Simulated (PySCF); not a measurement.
Gas-phase reaction: 3 CH3SiH ⇌ 3 SiH2 + C3H6 (cyclic)

Method: PySCF energies plus ideal-gas RRHO corrections (1 bar). † marks an energy on the PBE0/def2-TZVP geometry and frequencies; other levels use their own. CCSD(T) freezes the core. 6-31G* has spherical d functions here. All species are closed-shell singlets. B3LYP is the form with VWN-RPA correlation. CH3SiH: computed as isolated molecules; such fragments, hydroxides, amides, oligomers or adducts are transient or little studied in the gas. CCSD(T) isn't extrapolated to the basis-set limit.

B3LYP/def2-TZVP† gives ΔH°(298 K) = 223 kJ.

### Question
What do HF/6-31G*, CCSD(T)/def2-TZVPP†, HF/def2-TZVP† give?

### Answer
HF/6-31G*: 192 kJ; CCSD(T)/def2-TZVPP†: 225 kJ; HF/def2-TZVP†: 197 kJ. For scale, ΔH°(298 K) is 223 kJ at this level, 232 kJ at ωB97M-V/def2-TZVP†, and runs from 70 to 258 kJ over the 20 levels computed.
